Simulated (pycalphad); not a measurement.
Computed with pycalphad from the COST 507 light-alloy database (1999), at 1 atm. These are 1990s assessments: newer ones move some temperatures and phases.

Molar enthalpy of Mg-20.72Zn (at.%) in equilibrium (SER reference):

| T (°C) | H (kJ/mol) | phases |
|---|---|---|
| 777 | 26.96 | liquid |
| 727 | 25.17 | liquid |
| 677 | 23.34 | liquid |
| 627 | 21.49 | liquid |
| 577 | 19.65 | liquid |
| 527 | 17.82 | liquid |
| 502 | 16.91 | liquid |
| 477 | 16.00 | liquid |
| 427 | 13.49 | liquid + hcp |
| 377 | 10.83 | liquid + hcp |
| 327 | 4.68 | MG7ZN3 + hcp |
| 302 | 3.80 | hcp + MGZN |
| 277 | 3.07 | hcp + MGZN |
| 227 | 1.64 | hcp + MGZN |
| 177 | 0.24 | hcp + MGZN |
| 127 | -1.12 | hcp + MGZN |
| 77 | -2.44 | hcp + MGZN |

Cooling from 477 °C to 327 °C, across the freezing range, releases 11.3 kJ/mol, or 345 J/g. The slope is 36 J/(mol K) in the liquid and 35 J/(mol K) just below the solidus, where it includes any heat of precipitation. Liquidus 453 °C, solidus 341 °C. Changes were sought between steps of 25 K, so a narrower field can be missed.

Database names, with the compositions (at.%) that they take in these runs: MG7ZN3: Mg 72 Zn 28; MGZN: Zn 52 Mg 48.
